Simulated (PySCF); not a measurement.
Gas-phase reaction: 2 GeH₃ + 3 CH₂CF₂ = 2 GeH₃F + 2 CH₃ + 4 CF

Computed with PySCF and rigid-rotor harmonic-oscillator thermochemistry at 1 bar. † marks an energy on the PBE0/def2-TZVP geometry and frequencies; other levels use their own. CCSD(T) freezes the core. Open shells (unrestricted): GeH₃ (multiplicity 2), CH₃ (multiplicity 2), CF (multiplicity 2); the rest are closed-shell singlets. Spin-orbit splitting is ignored; it lowers the true energy and changes the entropy of CF. Ge: all electrons, no relativistic terms. GeH₃: computed as isolated molecules; such fragments, hydroxides, amides, oligomers or adducts are transient or little studied in the gas. CCSD(T) isn't extrapolated to the basis-set limit.

r2SCAN/def2-TZVP† gives ΔH°(298 K) = 1443 kJ.

### Question
What do CCSD(T)/def2-SVP†, BLYP/def2-TZVP†, PBE0/def2-TZVP give?

### Answer
CCSD(T)/def2-SVP†: 1412 kJ; BLYP/def2-TZVP†: 1363 kJ; PBE0/def2-TZVP: 1480 kJ. For scale, ΔH°(298 K) is 1443 kJ at this level, 1434 kJ at ωB97M-V/def2-TZVP†, and runs from 982 to 2038 kJ over the 20 levels computed.
